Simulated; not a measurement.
DFT, PBE, plane waves, the program's default PAW files: diamond-structure Si, atoms displaced (Si64), 64 atoms. Basis and mesh were picked for this test and aren't claimed converged.

```yaml
cell: 10.86, 10.86, 10.86 Å; 90, 90, 90°
distance_to_the_nearest_atom: 2.25 to 2.37 Å
task: single point
k mesh: 2×2×2
hamiltonian.xc: pbe
kind_of_files: paw
scf.occupations.method: fixed
output.forces: true
memory maximum (--max-ram): 200GiB
accuracy: medium (default)
basis.precision: auto (default)
basis.xc_grid: 2 (default)
scf.eigensolver.kind: auto (default)
scf.mixing.algorithm: auto (default)
scf.mixing.preconditioner: auto (default)
scf.convergence.dr2_threshold: 1e-06 (default)
scf.lower_state_search: light (default)
k-points after symmetry: 8
bands_at_the_start: 192
electrons: 256
plane waves at Γ: 25173
cutoff (eV): 420
FFT grid: 75×75×75
symmetry_operations: 1
```

Hardware: Arm Neoverse V2, 96 cores on 1 socket, no SMT, 1 L3 cache group; 94 cores' worth of CPU time may be used.

Times are wall-clock medians of two to five runs, from launch to exit, with nothing else on the machine. Processes are pinned to neighbouring cores unless said otherwise. Build: release build for Arm (Neoverse V2), one process with threads. Other compilers and libraries give other times. Scratch files lie in a memory file system.

Started as
```bash
OMP_NUM_THREADS=32 DFT_TIMINGS=1 dft run --backend cpu --threads 32 --max-ram 200GiB --events-out run.ndjson --runs-dir run.runs --progress --plain run.yaml
```
(32 threads, --pin auto (default)) it takes 3.9 s and 6 SCF iterations (all cycles of the run, searches included).

Question: What happens to the run time with 16 threads, free to use the whole host (workers bound by the program), --pin on?

Answer: About 6.2 s (3 runs within 1 %): 1.6× as long, on 16 cores in place of 32, so 0.79× the core-time. The largest move is in band solves (diag): 2.8 s to 4.6 s. Change in the result: energy under 0.001 meV/atom, forces (largest component) under 0.001 meV/Å.

Keys are those of the program.
